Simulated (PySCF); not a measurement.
Gas-phase reaction: 3 SiCl₂F₂ → 2 SiCl + 6 F + SiCl₄

Computed with PySCF and rigid-rotor harmonic-oscillator thermochemistry at 1 bar. † marks an energy on the PBE0/def2-TZVP geometry and frequencies; other levels use their own. MP2 and CCSD(T) freeze the core. 6-31G* has spherical d functions here. Open shells (unrestricted): SiCl (multiplicity 2), F (multiplicity 2); the rest are closed-shell singlets. Spin-orbit splitting is ignored; it lowers the true energy and changes the entropy of SiCl, F. B3LYP is the form with VWN-RPA correlation. MP2 isn't extrapolated to the basis-set limit. CCSD(T) isn't extrapolated to the basis-set limit.

```json
[
 {"level": "B3LYP/def2-TZVP†", "ΔH°(298 K), kJ": "3376"},
 {"level": "BLYP/def2-TZVP†", "ΔH°(298 K), kJ": "3383"},
 {"level": "CCSD(T)/def2-SVP†", "ΔH°(298 K), kJ": "3163"},
 {"level": "HF/6-31G*", "ΔH°(298 K), kJ": "2563"},
 {"level": "M06-2X/def2-TZVP†", "ΔH°(298 K), kJ": "3492"},
 {"level": "MP2/def2-TZVPP†", "ΔH°(298 K), kJ": "[?]"},
 {"level": "PBE/def2-TZVP†", "ΔH°(298 K), kJ": "[?]"},
 {"level": "PBE0/def2-SVP†", "ΔH°(298 K), kJ": "3276"},
 {"level": "ωB97M-V/def2-TZVP†", "ΔH°(298 K), kJ": "[?]"},
 {"level": "ωB97X-V/def2-TZVP†", "ΔH°(298 K), kJ": "[?]"}
]
```

Problem. Fill in the missing entries.

Solution. 
- MP2/def2-TZVPP†, ΔH°(298 K), kJ: 3625
- PBE/def2-TZVP†, ΔH°(298 K), kJ: 3471
- ωB97M-V/def2-TZVP†, ΔH°(298 K), kJ: 3468
- ωB97X-V/def2-TZVP†, ΔH°(298 K), kJ: 3470
